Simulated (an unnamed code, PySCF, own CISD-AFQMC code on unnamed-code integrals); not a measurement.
Members of the series Al-XY, Y = H; each row names its spin state. Gas-phase values, no solvent. One relaxed conformer stands for each flexible species; it need not be the lowest. Strings in code marks are SMILES.

Quantity: adiabatic spin-state energy, in kcal/mol. HF references are unrestricted for open shells and restricted for singlets. The restricted reference of `[AlH2-]`, `[F][AlH-]`, `[AlH-][Cl]`, `[OH][AlH-]`, `N#[C][AlH-]` and `[AlH-][AlH2]` is unstable towards unrestricted orbitals. AFQMC values (own CISD-AFQMC code on the unnamed code integrals) carry a statistical error of up to ±0.35 kcal/mol (one standard error) and the bias of the phaseless constraint. Levels without diffuse functions put anions too high.

Level 1: frozen-core CCSD(T)/aug-cc-pVQZ // B3LYP-D3(BJ)/def2-TZVPD (unnamed code)
Level 2: frozen-core phaseless AFQMC with a CISD trial state/aug-cc-pVDZ // B3LYP-D3(BJ)/def2-TZVPD (own CISD-AFQMC code on the unnamed code integrals)
Level 3: PBE-D3(BJ)/def2-TZVPD // B3LYP-D3(BJ)/def2-TZVPD (PySCF)
Level 4: HF/6-31G* // B3LYP-D3(BJ)/def2-TZVPD (PySCF)

| species | level 1 | level 2 | level 3 | level 4 |
|---|---|---|---|---|
| `[F][AlH-]`: multiplicity 3 minus multiplicity 1 | 24.8 | 24.7 | 25.4 | 14.2 |
| `N#[C][AlH-]`: multiplicity 3 minus multiplicity 1 | 19.2 | 18.6 | 16.1 | 5.60 |
| `[OH][AlH-]`: multiplicity 3 minus multiplicity 1 | 25.0 | 24.4 | 25.0 | 14.1 |
| `[AlH-][Cl]`: multiplicity 3 minus multiplicity 1 | 25.6 | 25.9 | 24.3 | 12.8 |
| `[AlH-][AlH2]`: multiplicity 3 minus multiplicity 1 | 2.75 | 2.58 | 1.09 | -10.6 |
| `[AlH2-]`: multiplicity 3 minus multiplicity 1 | 13.4 | 12.9 | 13.1 | 0.91 |
